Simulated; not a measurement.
A self-consistent single point of RhAu (P1, 4 atoms in the cell) with the unnamed code.

Method: PBE (plane waves, PAW; the unnamed code).

```
RhAu
1.0
    4.38085     0.00000     0.00000
    0.00000     2.89999     0.00000
    0.00000     0.00000     4.47271
Rh Au
2 2
Direct
  0.75504   0.49290   0.32077
  0.24686   0.52980   0.66561
  0.75096   0.00307   0.81706
  0.24714   0.97423   0.19657
```

Reference input (self-consistent single point, DFT, PBE, plane waves, default PAW files): basis.ecutwfc = 420 eV; kpoints.mp_grid.grid = 5 8 5; kpoints.mp_grid.shift = 0.5 0.5 0.5; hamiltonian.xc = pbe; hamiltonian.pseudopotentials = {kind: paw}, with the files named one by one; scf.occupations.method = cold; scf.occupations.width = 0.1 eV. This run's input differs from it in these lines:

Input for the unnamed code:
```diff
@@ -12,3 +12,3 @@
 basis:
-  ecutwfc: 420.0 eV
+  ecutwfc: 295.0 eV
 kpoints:
```

Output, abridged:

```
SCF iter   1: F=—  HF=-39101.829175 eV  |F-HF|=—  |Δ(HF+E_count)|=         —  Δρ=1.33e-2  dr2=3.42e-2  ethr=1.77e-3  ⟨swp⟩=5.4  Hψ=13947  notcnv=0  defer=88
all-band conjugate gradients solve this SCF's bands
preconditioner: auto → Kerker (q_TF=auto, 2.838 Å⁻¹)
SCF iter   2: F=—  HF=-39101.828146 eV  |F-HF|=—  |Δ(HF+E_count)|=   1.03e-3  S|Δr|=    0.00e0  Δρ=6.51e-3  dr2=6.87e-3  ethr=4.75e-5  ⟨swp⟩=2.3  Hψ=7626  notcnv=0  defer=104
   [... lines left out ...]
SCF iter   5: F=—  HF=-39101.829500 eV  |F-HF|=—  |Δ(HF+E_count)|=   9.93e-5  S|Δr|=    0.00e0  Δρ=4.81e-5  dr2=1.99e-6  ethr=2.10e-8  ⟨swp⟩=1.9  Hψ=6754  notcnv=0  defer=104
SCF iter   6: F=—  HF=-39101.829500 eV  |F-HF|=—  |Δ(HF+E_count)|=   2.53e-7  S|Δr|=    0.00e0  Δρ=1.43e-5  dr2=1.65e-7  ethr=2.77e-9  ⟨swp⟩=2.2  Hψ=6280  notcnv=0  defer=104
SCF iter   7: F=-39101.829500 eV  HF=-39101.829500 eV  |F-HF|=4.28e-9  |Δ(HF+E_count)|=   2.35e-8  S|Δr|=    0.00e0  Δρ=4.73e-6  dr2=9.53e-9  ethr=1.39e-10  ⟨swp⟩=8.5  Hψ=15287  notcnv=0
SCF 1 converged in 7 iterations: F = -39101.829500 eV  dr2 = 9.53e-9
Stability not checked (fill_not_monotonic)
Free energy (F): -39101.829500 eV
Internal energy: -39101.820455 eV  (E = F + TS)
E sigma→0 (E₀):  -39101.826485 eV
Entropy (-TS):   -0.009045 eV (-2.261 meV/atom)
Fermi energy:    23.554332 eV
--- Forces (eV/Å), atoms counted from 1 ---
  atom   1  Rh    -0.63593319    -0.14765538     0.15999900
  atom   2  Rh     0.39655807    -1.20095950     1.86212835
  atom   3  Au    -0.35633449     0.15530858    -0.11565769
  atom   4  Au     0.59570896     1.19330139    -1.90643701
--- Stress (GPa, compression-positive) ---
       34.540344       0.079395      -0.156549
        0.079395      29.004353      -2.377466
       -0.156549      -2.377465      41.230562
  P = ⅓ Tr σ = 34.9251 GPa (349.251 kbar)
  The stress holds the Pulay correction. Without it, at fixed plane waves, as pw.x and ABINIT print it: P = 15.0701 GPa
```

The run converged in 7 iterations. Against the reference run the free energy goes up by 175 meV/atom, the pressure goes from 34.16 to 34.93 GPa and the largest force goes from 2.250 to 2.327 eV/Å.

The starting cell was generated: these elements placed on a structure prototype, without a prior relaxation; it need not be a known phase or ordering of this composition. Its atoms were displaced at random. Spin polarisation is off. Forces in this geometry exceed 1 eV/Å. The unnamed code's pressure includes its estimate of the finite-basis (Pulay) stress. Without the estimate this run gives 15.07 GPa. The cutoff lies below the one recommended for these files.
